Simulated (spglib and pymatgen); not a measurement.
This cell was written in a non-standard basis with a shifted origin.

```cif
data_Cr2O4Pt2
_chemical_formula_sum 'Cr2 O4 Pt2'
_space_group_name_H-M_alt 'P 1'
_space_group_IT_number 1
_cell_length_a 2.92769
_cell_length_b 12.24114
_cell_length_c 18.18582
_cell_angle_alpha 172.063
_cell_angle_beta 90.000
_cell_angle_gamma 90.000
loop_
_space_group_symop_operation_xyz
  'x, y, z'
loop_
_atom_site_label
_atom_site_type_symbol
_atom_site_fract_x
_atom_site_fract_y
_atom_site_fract_z
_atom_site_occupancy
Cr1 Cr 0.32732 0.30215 0.82146 1
Cr2 Cr 0.82732 0.80215 0.82146 1
O1 O 0.82732 0.80215 0.21044 1
O2 O 0.32732 0.30215 0.21044 1
O3 O 0.32732 0.30215 0.43249 1
O4 O 0.82732 0.80215 0.43249 1
Pt1 Pt 0.32732 0.30215 0.32146 1
Pt2 Pt 0.82732 0.80215 0.32146 1
```

**Question.** Determine the space group and list the independent atoms.

**Answer.** Trigonal, point group -3m, Pearson symbol hR4; the primitive cell holds 4 atoms. Sites, in one of the equivalent choices of origin:

Space group R-3m, hexagonal axes (No. 166); a = 2.9277 Å, b = 2.9277 Å, c = 18.1858 Å, α = 90.00°, β = 90.00°, γ = 120.00°

```
atom  site  symmetry       x       y       z
----  ----  --------  ------  ------  ------
Cr      3b       -3m  0.0000  0.0000  0.5000
Pt      3a       -3m  0.0000  0.0000  0.0000
O       6c        3m  0.0000  0.0000  0.1110
```

Structure: Materials Project mp-755584, relaxed with DFT. By spglib and pymatgen, symprec 0.01 Å.
